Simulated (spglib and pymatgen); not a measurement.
## Eu₂Cu₆P₅ structure problem

A powder of Eu$_{2}$Cu$_{6}$P$_{5}$ is tetragonal.

Simulated powder pattern, Cu Kα, λ = 1.54184 Å (kinematic, ideal powder, no thermal factors, no anomalous dispersion; the 18 strongest lines at most, above 1 %, up to 2θ = 90°):

```csv
2θ (°),I/Imax (%)
22.22,27
24.46,33
32.04,17
33.62,69
34.48,100
36.28,32
38.23,86
44.70,83
53.13,21
57.08,30
58.88,30
61.62,13
65.07,26
68.96,13
71.89,17
75.76,19
76.84,14
78.04,20
```

Q: Index the lines and give the lattice centring and cell parameters.

A: Centring I, a = b = 4.0546 Å, c = 24.7584 Å, α = β = γ = 90.00°. Lines: 22.22° (101), 24.46° (103), 32.04° (112), 33.62° (107), 34.48° (114), 36.28° (0 0 10), 38.23° (116), 44.70° (200), 53.13° (1 0 13), 57.08° (217), 58.88° (2 0 10), 61.62° (1 1 14), 65.07° (220), 68.96° (1 1 16), 71.89° (2 1 13), 75.76° (314), 76.84° (2 2 10)+(1 0 19), 78.04° (316). The structure behind the pattern has space group I4/mmm (No. 139); the lines alone need not fix it.

Structure: Materials Project mp-1103514, relaxed with DFT. (spglib and pymatgen; tolerance 0.01 Å.)
